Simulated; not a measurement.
## How far to go with shifted k-point meshes: K4Br2O (I4mm, 7 atoms in the cell)

```yaml
crystal:
  lattice:
    - [-2.58412, 2.58412, 8.29099]
    - [2.58412, -2.58412, 8.29099]
    - [2.58412, 2.58412, -8.29099]
  atoms:
    - { symbol: K, position: [0.15787, 0.15787, 0.00000] }
    - { symbol: K, position: [0.84515, 0.84515, 0.00000] }
    - { symbol: K, position: [0.50000, 0.00000, 0.50000] }
    - { symbol: K, position: [0.00000, 0.50000, 0.50000] }
    - { symbol: Br, position: [0.35585, 0.35585, 0.00000] }
    - { symbol: Br, position: [0.64415, 0.64415, 0.00000] }
    - { symbol: O, position: [0.00000, 0.00000, 0.00000] }
```

Level of theory: PBEsol, default PAW files made with PBE (plane waves).

Base settings: basis.ecutwfc = 420 eV; kpoints.mp_grid.grid = 5 5 5; hamiltonian.xc = pbesol; hamiltonian.pseudopotentials = {kind: paw} (the program's default PAW files); scf.occupations.method = fixed.

In this ladder: kpoints.mp_grid.shift = 0.5 0.5 0.5.

Shifted meshes do not hold Γ, so a gap read on them misses any band edge there.

Only quantities that move along the ladder and can be compared are tabulated.

The count of work is k-points × plane waves × bands × iterations; it is no time. Core times come from one kind of shared machine, to one figure; runs under 30 s give none.

The starting cell comes from a database of computed structures (which also holds hypothetical and non-ambient phases and stackings), without a prior relaxation at this level. Its lattice was rescaled by up to half a per cent. One atom was moved a little off its site on purpose. The program's pressure includes its estimate of the finite-basis (Pulay) stress.

| kpoints.mp_grid.grid | free energy less the last step's (meV/atom) | pressure (GPa) | largest difference of a force vector from the last step's (eV/Å) | gap on the mesh (eV) | count of work / last | core time / last (rough) |
|---|---|---|---|---|---|---|
| 2 2 2 | 9.97 | -0.51 | 0.011 | 1.186 | 0.0047 | – |
| 3 3 3 | 0.65 | -0.61 | 0.001 | 1.046 | 0.0094 | – |
| 4 4 4 | 0.08 | -0.62 | 0.001 | 0.990 | 0.017 | – |
| 5 5 5 | 0.01 | -0.62 | 0.000 | 0.963 | 0.028 | – |
| 6 6 6 | 0.00 | -0.62 | 0.000 | 0.947 | 0.044 | – |
| 7 7 7 | 0.00 | -0.62 | 0.000 | 0.938 | 0.063 | – |
| 8 8 8 | 0.00 | -0.62 | 0.000 | 0.931 | 0.088 | 0.09 |
| 9 9 9 | 0.00 | -0.62 | 0.000 | 0.927 | 0.12 | 0.1 |
| 10 10 10 | 0.00 | -0.62 | 0.000 | 0.924 | 0.16 | 0.2 |
| 11 11 11 | 0.00 | -0.62 | 0.000 | 0.921 | 0.20 | 0.2 |
| 12 12 12 | 0.00 | -0.62 | 0.000 | 0.919 | 0.25 | 0.2 |
| 13 13 13 | 0.00 | -0.62 | 0.000 | 0.918 | 0.31 | 0.3 |
| 14 14 14 | 0.00 | -0.62 | 0.000 | 0.917 | 0.38 | 0.4 |
| 16 16 16 | 0.00 | -0.62 | 0.000 | 0.915 | 0.54 | 0.5 |
| 18 18 18 | 0.00 | -0.62 | 0.000 | 0.914 | 0.75 | 0.7 |
| 20 20 20 | 0.00 | -0.62 | 0.000 | 0.913 | 1.0 | 1 |

Coarsest kpoints.mp_grid.grid that holds the pressure within 0.1 GPa of the last step, with all finer ones: 3 3 3, at 0.0094 of the last step's count of work; the step before is off by 0.11 GPa.

Coarsest kpoints.mp_grid.grid that holds the free energy within 0.5 meV/atom of the last step, with all finer ones: 4 4 4, at 0.017 of the last step's count of work; the step before is off by 0.65 meV/atom.

Keys are those of the program.
